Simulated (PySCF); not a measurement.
Gas-phase reaction: 2 Al(CH3)3 ⇌ Al2H6 + C3H8 + C3H4 (allene)

Computed with PySCF and rigid-rotor harmonic-oscillator thermochemistry at 1 bar. † marks an energy on the PBE0/def2-TZVP geometry and frequencies; other levels use their own. MP2 and CCSD(T) freeze the core. 6-31G* has spherical d functions here. All species are closed-shell singlets. Methyl groups turn as free rotors in Al(CH3)3. Al2H6: computed as isolated molecules; such fragments, hydroxides, amides, oligomers or adducts are transient or little studied in the gas. MP2 isn't extrapolated to the basis-set limit; its ΔH°(298 K) is 294.5 kJ in def2-SVP and 339.9 kJ in def2-TZVPP. CCSD(T) isn't extrapolated to the basis-set limit. The harmonic model lacks anharmonicity and excited electronic states, which grow with temperature; levels with a mode under 35 cm⁻¹ are left out. Internal rotation in C3H8 is treated as a harmonic vibration of one conformer, which makes the entropy rough.

ΔH° and ΔS° at 298 K: BLYP/def2-TZVP† 273 kJ, 90 J/K; CCSD(T)/def2-SVP† 256 kJ, 90 J/K; HF/6-31G* 263 kJ, 91 J/K; M06-2X/def2-TZVP† 344 kJ, 90 J/K; MP2/def2-SVP† 294 kJ, 90 J/K.

Q: With the heat capacities included, give log10 K (1 bar) at 500, 1000, 1600, 2000, 2500 K from BLYP/def2-TZVP†, CCSD(T)/def2-SVP†, HF/6-31G*, M06-2X/def2-TZVP†, MP2/def2-SVP†.

A: 
| T (K) | BLYP/def2-TZVP† | CCSD(T)/def2-SVP† | HF/6-31G* | M06-2X/def2-TZVP† | MP2/def2-SVP† |
|---|---|---|---|---|---|
| 500 | -23.9 | -22.0 | -22.8 | -31.3 | -26.1 |
| 1000 | -9.6 | -8.7 | -9.0 | -13.3 | -10.7 |
| 1600 | -4.0 | -3.5 | -3.6 | -6.3 | -4.7 |
| 2000 | -2.1 | -1.7 | -1.8 | -4.0 | -2.7 |
| 2500 | -0.6 | -0.2 | -0.3 | -2.0 | -1.0 |
